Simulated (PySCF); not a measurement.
C2H2, neutral, multiplicity 1. Atoms are numbered in the order given.

```xyz
4

C      0.0000     0.0000    -0.4747
C      0.0000     0.0000     0.8158
H      0.0000    -0.9401    -1.0233
H      0.0000     0.9401    -1.0233
```
Charge 0, spin multiplicity 1.

The structure is a stationary point at PBE0-D3(BJ)/def2-TZVPD. The isomer is the one that the SMILES or the coordinates give; other isomers of the formula were not compared.

The numbers are results of PBE/def2-TZVPD (PySCF), not measurements.

Mulliken values depend strongly on the basis, most of all with diffuse functions as here. Atomic charges (e):

```tsv
atom	meta-Löwdin	Mulliken
C1	[?]	-0.32
C2	[?]	-0.12
H3	[?]	0.22
H4	[?]	0.22
```

Task: Fill in the missing entries. (An estimate is asked for; the answer gives what the named calculation found.)

Result: 
- C1, meta-Löwdin: -0.35
- C2, meta-Löwdin: -0.03
- H3, meta-Löwdin: 0.19
- H4, meta-Löwdin: 0.19
